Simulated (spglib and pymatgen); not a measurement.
**Ba(Sn2Ru)3: one structure**

```cif
data_Ba4Ru12Sn24
_chemical_formula_sum 'Ba4 Sn24 Ru12'
_space_group_name_H-M_alt 'Cmcm'
_space_group_IT_number 63
_space_group_name_Hall '-C 2c 2'
_cell_length_a 8.23476
_cell_length_b 26.52085
_cell_length_c 4.47893
_cell_angle_alpha 90.000
_cell_angle_beta 90.000
_cell_angle_gamma 90.000
loop_
_atom_site_label
_atom_site_type_symbol
_atom_site_symmetry_multiplicity
_atom_site_Wyckoff_symbol
_atom_site_fract_x
_atom_site_fract_y
_atom_site_fract_z
_atom_site_occupancy
Ba1 Ba 4 c 0.00000 0.41170 0.25000 1
Sn1 Sn 4 c 0.00000 0.13495 0.75000 1
Sn2 Sn 8 g 0.19338 0.04593 0.25000 1
Sn3 Sn 4 c 0.00000 0.24979 0.25000 1
Sn4 Sn 8 g 0.30962 0.17669 0.25000 1
Ru1 Ru 8 g 0.31146 0.28485 0.25000 1
Ru2 Ru 4 c 0.00000 0.03802 0.75000 1
```

### Question
List the strongest reflections for Fe Kα radiation (λ = 1.93735 Å).

### Answer
Simulated powder pattern, Fe Kα, λ = 1.93735 Å (kinematic, ideal powder, no thermal factors, no anomalous dispersion; the 30 strongest lines at most, above 1 %, up to 2θ = 90°):

| 2θ (°) | I/Imax (%) | hkl |
|---|---|---|
| 8.38 | 52 | (020) |
| 14.15 | 41 | (110) |
| 16.80 | 20 | (040) |
| 18.50 | 9.8 | (130) |
| 25.09 | 11 | (150) |
| 33.98 | 10 | (080) |
| 35.70 | 45 | (151) |
| 37.51 | 21 | (260) |
| 38.27 | 100 | (221) |
| 41.14 | 29 | (241) |
| 41.58 | 30 | (171) |
| 42.63 | 40 | (081) |
| 44.07 | 33 | (280) |
| 49.10 | 37 | (311) |
| 49.50 | 36 | (1 11 0) |
| 50.24 | 20 | (0 10 1) |
| 50.70 | 49 | (331) |
| 51.26 | 71 | (002) |
| 51.32 | 33 | (281) |
| 51.67 | 25 | (370) |
| 56.14 | 11 | (400) |
| 63.82 | 29 | (391) |
| 69.86 | 18 | (282) |
| 74.02 | 23 | (1 11 2) |
| 75.76 | 17 | (372) |
| 77.09 | 13 | (0 16 1) |
| 78.09 | 15 | (3 13 1) |
| 81.50 | 13 | (551) |
| 87.90 | 10 | (223) |
| 88.58 | 10 | (2 18 0) |

Coordinates from mp-1190471 of the Materials Project (computed, not measured). Worked out with spglib and pymatgen to 0.01 Å.
